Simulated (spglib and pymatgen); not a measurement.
The cell below is in an arbitrary setting: basis, origin, orientation and order of atoms are not standard.

```xyz
9
Lattice="5.1205 -2.1059 0.0000 3.8405 -2.1059 8.1418 -6.4006 -2.1059 8.1418" Properties=species:S:1:pos:R:3 pbc="T T T"
Ga     2.0178    -1.1020     3.1518
Ga    -0.2039    -3.2079     7.8535
La     0.7714    -5.3139    14.6223
La     3.6029    -5.3139    12.6667
La     2.8272    -3.2079     9.5736
Ni     0.0828    -3.2079    10.2805
Ni     2.7730    -3.2079     4.3660
Ni     1.7310    -1.1020     0.7248
Ni     4.1614    -3.2079     6.6393
```

Question: Reduce this cell to its standard setting and name the space group.

Answer: Monoclinic, point group 2/m, Pearson symbol mS18; the primitive cell holds 9 atoms. Sites, in one of the equivalent choices of origin:

Space group C2/m (No. 12); a = 10.2411 Å, b = 4.2119 Å, c = 8.2419 Å, α = 90.00°, β = 98.93°, γ = 90.00°

| atom | site | symmetry | x | y | z |
|---|---|---|---|---|---|
| La | 4i | m | 0.3768 | 0.0000 | 0.6201 |
| La | 2a | 2/m | 0.0000 | 0.0000 | 0.0000 |
| Ga | 4i | m | 0.3224 | 0.0000 | 0.2113 |
| Ni | 4i | m | 0.2429 | 0.5000 | 0.0868 |
| Ni | 4i | m | 0.0852 | 0.0000 | 0.6396 |

The structure is the DFT-relaxed one (GGA, GGA+U or r2SCAN) of Materials Project entry mp-573548. By spglib and pymatgen, symprec 0.01 Å.
